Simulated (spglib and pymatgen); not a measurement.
```
Cd3Ag
1.0
    3.10501     0.00000     0.00000
   -1.55251     2.68902     0.00000
    0.00000     0.00000     9.64634
Cd Ag
3 1
Direct
  0.00000   0.00000   0.50000
  0.66667   0.33333   0.23781
  0.66667   0.33333   0.76219
  0.00000   0.00000   0.00000
```

**Question.** Give the reciprocal lattice vectors (with 2π) and the volume of the Brillouin zone.

**Answer.** rows in 1/Å:
```
2.0236  1.1683  0.0000
0.0000  2.3366  0.0000
0.0000  0.0000  0.6514
```

Zone volume 3.080 Å⁻³.

**Question.** How many irreducible k-points remain of a Γ-centred 12×12×4 mesh, with time reversal?

**Answer.** 57 of 576.

Coordinates from mp-1226933 of the Materials Project (computed, not measured). Analysis: spglib and pymatgen, 0.01 Å.
